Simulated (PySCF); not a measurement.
Gas-phase reaction: 4 GeO + 2 NO₂ = 4 GeO₂ + N₂

Computed with PySCF and rigid-rotor harmonic-oscillator thermochemistry at 1 bar. † marks an energy on the PBE0/def2-TZVP geometry and frequencies; other levels use their own. CCSD(T) freezes the core. 6-31G* has spherical d functions here. Open shells (unrestricted): NO₂ (multiplicity 2); the rest are closed-shell singlets. B3LYP is the form with VWN-RPA correlation. Ge: all electrons, no relativistic terms. GeO₂: computed as isolated molecules; such fragments, hydroxides, amides, oligomers or adducts are transient or little studied in the gas. CCSD(T) isn't extrapolated to the basis-set limit; its ΔH°(298 K) is -150.6 kJ in def2-SVP and -305.8 kJ in def2-TZVPP. The harmonic model lacks anharmonicity and excited electronic states, which grow with temperature; levels with a mode under 35 cm⁻¹ are left out. Warning, large T1 diagnostic: GeO, GeO₂ (CCSD(T)/def2-TZVPP†).

ΔH° and ΔS° at 298 K: B3LYP/6-31G* -34 kJ, -197 J/K; B3LYP/def2-TZVP† -174 kJ, -205 J/K; CCSD(T)/def2-TZVPP† -306 kJ, -205 J/K.

**Question.** With the heat capacities included, give log10 K (1 bar) at 500, 600, 1600, 1800, 2000 K from B3LYP/6-31G*, B3LYP/def2-TZVP†, CCSD(T)/def2-TZVPP†.

**Answer.** 
| T (K) | B3LYP/6-31G* | B3LYP/def2-TZVP† | CCSD(T)/def2-TZVPP† |
|---|---|---|---|
| 500 | -6.6 | 7.6 | 21.4 |
| 600 | -7.1 | 4.7 | 16.2 |
| 1600 | -8.0 | -3.9 | 0.4 |
| 1800 | -8.0 | -4.4 | -0.6 |
| 2000 | -8.0 | -4.8 | -1.4 |
